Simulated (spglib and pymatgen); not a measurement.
Simulated powder pattern, Fe Kα, λ = 1.93735 Å (kinematic, ideal powder, no thermal factors, no anomalous dispersion; the 14 strongest lines at most, above 1 %, up to 2θ = 90°):

```
2θ (°)  I/Imax (%)
------  ----------
15.56           30
17.74           83
28.46           33
35.42           31
36.74           31
37.61           59
40.12          100
42.91           40
44.04           23
47.93           20
49.54           27
55.10           40
55.57           71
56.57           36
```

Problem. Pick the candidate that matches the pattern.
(A) KNb(CuSe2)2, Ama2 (No. 40), a = 7.7936 Å, b = 19.2292 Å, c = 5.7274 Å, α = β = γ = 90.00°
(B) K2NbCuSe4, Fddd, origin choice 1 (No. 70), a = 5.7766 Å, b = 13.7818 Å, c = 24.3796 Å, α = β = γ = 90.00°
(C) KTa(CuSe2)2, Ama2 (No. 40), a = 7.8153 Å, b = 19.2687 Å, c = 5.7256 Å, α = β = γ = 90.00°
(D) KEr2CuSe4, Cmcm (No. 63), a = 4.0884 Å, b = 13.9869 Å, c = 14.3080 Å, α = β = γ = 90.00°

Solution. D, KEr2CuSe4, Cmcm (No. 63), a = 4.0884 Å, b = 13.9869 Å, c = 14.3080 Å, α = β = γ = 90.00°

Other candidates: K2NbCuSe4, DFT-relaxed, Materials Project mp-9003; KNb(CuSe2)2, DFT-relaxed, Materials Project mp-6599; KTa(CuSe2)2, DFT-relaxed, Materials Project mp-6013.

The structure is the DFT-relaxed one (GGA, GGA+U or r2SCAN) of Materials Project entry mp-16560. (spglib and pymatgen; tolerance 0.01 Å.)
